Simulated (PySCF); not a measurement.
Gas-phase reaction: 2 GeH₃F → GeH₂F₂ + GeH₃ + H

Energies from PySCF, thermal terms from the rigid-rotor harmonic-oscillator model, ideal gas at 1 bar. † marks an energy on the PBE0/def2-TZVP geometry and frequencies; other levels use their own. 6-31G* has spherical d functions here. Open shells (unrestricted): GeH₃ (multiplicity 2), H (multiplicity 2); the rest are closed-shell singlets. B3LYP is the form with VWN-RPA correlation. Ge: all electrons, no relativistic terms. GeH₂F₂, GeH₃: computed as isolated molecules; such fragments, hydroxides, amides, oligomers or adducts are transient or little studied in the gas.

ωB97X-V/def2-TZVP† gives ΔH°(298 K) = 342 kJ.

Problem. What do ωB97M-V/def2-TZVP†, HF/6-31G*, B3LYP/6-31G* give?

Solution. ωB97M-V/def2-TZVP†: 335 kJ; HF/6-31G*: 249 kJ; B3LYP/6-31G*: 325 kJ. For scale, ΔH°(298 K) is 342 kJ at this level, 335 kJ at ωB97M-V/def2-TZVP†, and runs from 249 to 415 kJ over the 20 levels computed.
